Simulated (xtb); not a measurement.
xtb input (GFN2-xTB):

```bash
xtb mol.xyz --gfn 2 --ohess tight --chrg -1 --uhf 0
```
mol.xyz:
```
6

Si    -0.33355460    -0.13953554     0.11534700
Cl    -0.44450341    -1.47425356    -1.42359497
Cl    -1.21809227    -0.91037349     1.86564209
Cl    -1.31772537     1.63027823    -0.44623263
N      1.39452092     0.22589354     0.44006520
H      1.84942820     0.54278024    -0.43538419
```

Output:

```
           -------------------------------------------------
          |                Calculation Setup                |
           -------------------------------------------------

           -------------------------------------------------
          |                 G F N 2 - x T B                 |
           -------------------------------------------------

        Reference                      10.1021/acs.jctc.8b01176
      * Hamiltonian:
        H0-scaling (s, p, d)           1.850000    2.230000    2.230000
        zeta-weighting                 0.500000
      * Dispersion:
        s8                             2.700000
        a1                             0.520000
        a2                             5.000000
        s9                             5.000000
      * Repulsion:
        kExp                           1.500000    1.000000
        rExp                           1.000000
      * Coulomb:
        alpha                          2.000000
        third order                    shell-resolved
        anisotropic                    true
        a3                             3.000000
        a5                             4.000000
        cn-shift                       1.200000
        cn-exp                         4.000000
        max-rad                        5.000000

          ...................................................
          :                      SETUP                      :
          :.................................................:
          :  # basis functions                  45          :
          :  # atomic orbitals                  41          :
          :  # shells                           15          :
          :  # electrons                        32          :
          :  max. iterations                   250          :
          :  Hamiltonian                  GFN2-xTB          :
          :  restarted?                      false          :
          :  GBSA solvation                  false          :
          :  PC potential                    false          :
          :  electronic temp.          300.0000000     K    :
          :  accuracy                    1.0000000          :
          :  -> integral cutoff          0.2500000E+02      :
          :  -> integral neglect         0.1000000E-07      :
          :  -> SCF convergence          0.1000000E-05 Eh   :
          :  -> wf. convergence          0.1000000E-03 e    :
          :  Broyden damping             0.4000000          :
          :  net charge                         -1          :
          :  unpaired electrons                  0          :
          ...................................................

 iter      E             dE          RMSdq      gap      omega  full diag
   1    -19.0458334 -0.190458E+02  0.102E+01    5.07       0.0  T
   2    -19.1017505 -0.559171E-01  0.100E+01    3.19       1.0  T
   3    -19.1845190 -0.827685E-01  0.570E+00    4.27       1.0  T
   4    -19.1576126  0.269064E-01  0.355E+00    3.51       1.0  T
   5    -19.1838805 -0.262680E-01  0.194E+00    3.83       1.0  T
   6    -19.1900182 -0.613768E-02  0.258E-01    4.13       1.0  T
[...]
  moments of inertia/u·Å² :        0.2795923E+03   0.2896287E+03   0.3776596E+03
rotational constants/cm⁻¹ :        0.6029362E-01   0.5820429E-01   0.4463710E-01

 * 4 selected distances

     #   Z          #   Z                                           value/Å
     1  14 Si       2  17 Cl                                      2.1187434 (max)
     1  14 Si       3  17 Cl                                      2.0566737
     1  14 Si       4  17 Cl                                      2.1185301
     1  14 Si       5   7 N                                       1.6264077 (min)

 * 2 distinct bonds (by element types)

   Z      Z             #   av. dist./Å        max./Å        min./Å
   7 N   14 Si          1     1.6264077     1.6264077     1.6264077
  14 Si  17 Cl          3     2.0979824     2.1187434     2.0566737

           -------------------------------------------------
          |               Frequency Printout                |
           -------------------------------------------------
 projected vibrational frequencies (cm⁻¹)
eigval :       -0.00    -0.00    -0.00    -0.00     0.00     0.00
eigval :      115.15   130.61   185.28   204.71   219.63   292.78
eigval :      342.23   345.83   420.79   867.13  1229.70  3449.42
Molecule has the following symmetry elements: (sigma)
It seems to be the Cs point group
 reduced masses (amu)
   1: 27.50   2: 29.38   3: 34.14   4: 34.68   5: 34.86   6: 29.58   7: 31.21   8: 32.59
   9: 31.16  10: 23.31  11: 21.75  12:  6.20  13: 27.40  14: 30.43  15: 30.28  16:  3.41
  17: 18.61  18:  1.90
 IR intensities (km·mol⁻¹)
   1:  1.95   2:  4.41   3:  3.36   4:  4.03   5:  1.43   6:  4.15   7:  1.12   8:  0.10
   9:  3.71  10: 55.93  11: 53.06  12: 76.88  13:101.49  14: 29.66  15: 85.54  16:212.01
  17:212.84  18: 26.98
 Raman intensities (Ä⁴*amu⁻¹)
   1:  0.00   2:  0.00   3:  0.00   4:  0.00   5:  0.00   6:  0.00   7:  0.00   8:  0.00
   9:  0.00  10:  0.00  11:  0.00  12:  0.00  13:  0.00  14:  0.00  15:  0.00  16:  0.00
  17:  0.00  18:  0.00
 output can be read by thermo (or use thermo option).
 writing <g98.out> molden fake output.
 recommended (thermochemical) frequency scaling factor: 1.0
           -------------------------------------------------
          |             Thermodynamic Functions             |
           -------------------------------------------------

cs  symmetry found (for desy threshold:  0.10E+00) used in thermo

          ...................................................
          :                      SETUP                      :
          :.................................................:
          :  # frequencies                          12      :
          :  # imaginary freq.                       0      :
          :  linear?                             false      :
          :  only rotor calc.                    false      :
          :  symmetry                               cs      :
          :  rotational number                       1      :
          :  scaling factor                  1.0000000      :
          :  rotor cutoff                   50.0000000 cm⁻¹ :
          :  imag. cutoff                  -20.0000000 cm⁻¹ :
          :.................................................:

    mode    ω/cm⁻¹     T·S(HO)/kcal·mol⁻¹    T·S(FR)/kcal·mol⁻¹   T·S(vib)
   ------------------------------------------------------------------------
       1    115.15    -0.94819 ( 96.57%)    -0.80929 (  3.43%)    -0.94342
       2    130.61    -0.87567 ( 97.90%)    -0.77197 (  2.10%)    -0.87349
       3    185.28    -0.67815 ( 99.47%)    -0.66843 (  0.53%)    -0.67810
       4    204.71    -0.62322 ( 99.65%)    -0.63889 (  0.35%)    -0.62328
       5    219.63    -0.58501 ( 99.73%)    -0.61806 (  0.27%)    -0.58510
       6    292.78    -0.43465 ( 99.92%)    -0.53291 (  0.08%)    -0.43473
   ------------------------------------------------------------------------

   temp. (K)  partition function   enthalpy   heat capacity  entropy
                                   cal/mol     cal/K/mol   cal/K/mol   J/K/mol
 298.15  VIB   48.9                 2875.730     16.321     17.352
         ROT  0.422E+06              888.752      2.981     28.724
         INT  0.206E+08             3764.483     19.302     46.076
         TR   0.177E+28             1481.254      4.968     40.897
         TOT                        5245.7365    24.2703    86.9729   363.8945

       T/K    H(0)-H(T)+PV         H(T)/Eh          T*S/Eh         G(T)/Eh
   ------------------------------------------------------------------------
    298.15    0.835961E-02    0.261368E-01    0.413236E-01   -0.151868E-01
   ------------------------------------------------------------------------

         :::::::::::::::::::::::::::::::::::::::::::::::::::::
         ::                  THERMODYNAMIC                  ::
         :::::::::::::::::::::::::::::::::::::::::::::::::::::
         :: total free energy         -19.197295753907 Eh   ::
         ::.................................................::
         :: total energy              -19.182108922969 Eh   ::
         :: zero point energy           0.017777179856 Eh   ::
         :: G(RRHO) w/o ZPVE           -0.032964010793 Eh   ::
         :: G(RRHO) contrib.           -0.015186830938 Eh   ::
         :::::::::::::::::::::::::::::::::::::::::::::::::::::

optimized geometry written to: xtbopt.xyz

           -------------------------------------------------
Note: The following floating-point exceptions are signalling: IEEE_UNDERFLOW_FLAG IEEE_DENORMAL
normal termination of xtb
          | TOTAL ENERGY              -19.182108922969 Eh   |
          | TOTAL ENTHALPY            -19.155972129890 Eh   |
          | TOTAL FREE ENERGY         -19.197295753907 Eh   |
          | GRADIENT NORM               0.000039299381 Eh/α |
          | HOMO-LUMO GAP               5.728602787008 eV   |
           -------------------------------------------------

------------------------------------------------------------------------
------------------------------------------------------------------------
 total:
 SCF:
 ANC optimizer:
 analytical hessian:
```

It need not be the lowest isomer of its formula. Whether it binds its extra electron was not tested at this geometry.
